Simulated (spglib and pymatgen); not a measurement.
# Ca₂P₂O₇: one structure

Ca2P2O7: monoclinic, a = 5.3240 Å, b = 8.4955 Å, c = 13.7096 Å, α = 90.00°, β = 112.70°, γ = 90.00°.

**Question.** Compute d for (121) and (1 -2 1) and their interplanar angle.

**Answer.** d(121) = 2.942 Å, d(1 -2 1) = 2.942 Å, angle between normals 87.7°; both lie in the zone [1 0 -1].

**Question.** Give the spacings of the planes (2 -2 3) and (2 -1 2) and the angle between them.

**Answer.** d(2 -2 3) = 1.685 Å, d(2 -1 2) = 1.983 Å, angle between normals 11.6°; both lie in the zone [-1 2 2].

**Question.** Give the spacings of the planes (131) and (0 3 -1) and the angle between them.

**Answer.** d(131) = 2.326 Å, d(0 3 -1) = 2.763 Å, angle between normals 43.8°; both lie in the zone [-6 1 3].

Structure: Materials Project mp-17922, relaxed with DFT. Worked out with spglib and pymatgen to 0.01 Å.
